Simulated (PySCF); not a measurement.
F₃Si, SMILES F[Si](F)F (connectivity only; charge and spin as stated), charge +1, multiplicity 1. Heavy atoms are numbered as in [F:1][Si:2]([F:3])[F:4].

Geometry optimised at TPSSh-D3(BJ)/def2-TZVP. The spin state was assumed, not searched. The isomer is the one that the SMILES or the coordinates give; other isomers of the formula were not compared.

Calculation: PySCF with PBE/def2-TZVPD.

Mulliken values depend strongly on the basis, most of all with diffuse functions as here. ESP charges are fitted to the potential on shells at 1.4 to 2.0 van der Waals radii. Atomic charges (e), one atom of each kind:

```
atom  Mulliken  ESP fit  meta-Löwdin
----  --------  -------  -----------
F1       -0.02    -0.13        -0.34
Si2       1.05     1.41         2.03
```
